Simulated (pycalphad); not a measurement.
All values are pycalphad results on the COST 507 light-alloy database (1999) (1 atm), not direct measurements. The database dates from 1999; later assessments differ in places, in temperatures and in the compounds included. Kinetics are ignored, which matters at the lower temperatures.

How does the equilibrium phase assembly of Ce-61.4Al (at.%) change on cooling from 1477 °C to 237 °C?


```json
[
 {"T (°C)": "1459.7", "phases above": "LIQUID", "phases below": "AL2_CEND + LIQUID"},
 {"T (°C)": "842 ± 1", "phases above": "AL2_CEND + LIQUID", "phases below": "AL2_CEND + AL_CEND"}
]
```
Changes were sought between steps of 40 K, so a narrower field can be missed.

Database names, with the compositions (at.%) that they take in these runs: AL2_CEND: Al 67 Ce 33; AL_CEND: Ce 50 Al 50.
